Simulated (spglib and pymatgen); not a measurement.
A powder of Ti$_{4}$Ga$_{3}$Ni$_{2}$ is hexagonal.

Simulated powder pattern, Cu Kα, λ = 1.54184 Å (kinematic, ideal powder, no thermal factors, no anomalous dispersion; the 18 strongest lines at most, above 1 %, up to 2θ = 90°):

| 2θ (°) | I/Imax (%) |
|---|---|
| 24.30 | 7.9 |
| 31.72 | 7.6 |
| 34.81 | 8.9 |
| 37.51 | 8.3 |
| 40.36 | 86 |
| 42.76 | 100 |
| 42.91 | 24 |
| 49.92 | 15 |
| 51.97 | 3.2 |
| 54.21 | 12 |
| 60.25 | 21 |
| 66.27 | 9.2 |
| 73.17 | 13 |
| 76.68 | 16 |
| 78.31 | 12 |
| 82.14 | 26 |
| 83.56 | 6.5 |
| 86.95 | 3.3 |

What lattice and cell parameters give these lines?

Centring P, a = b = 7.3253 Å, c = 2.8209 Å, α = β = 90.00°, γ = 120.00°. Lines: 24.30° (1 1 -2 0), 31.72° (0001), 34.81° (1 0 -1 1), 37.51° (2 1 -3 0), 40.36° (1 1 -2 1), 42.76° (3 0 -3 0), 42.91° (2 0 -2 1), 49.92° (2 1 -3 1), 51.97° (3 1 -4 0), 54.21° (3 0 -3 1), 60.25° (2 2 -4 1), 66.27° (0002), 73.17° (3 2 -5 1), 76.68° (4 1 -5 1), 78.31° (3 3 -6 0), 82.14° (3 0 -3 2), 83.56° (5 0 -5 1), 86.95° (3 3 -6 1). The structure behind the pattern has space group P-62m (No. 189); the lines alone need not fix it.

The structure is the DFT-relaxed one (GGA, GGA+U or r2SCAN) of Materials Project entry mp-30705. By spglib and pymatgen, symprec 0.01 Å.
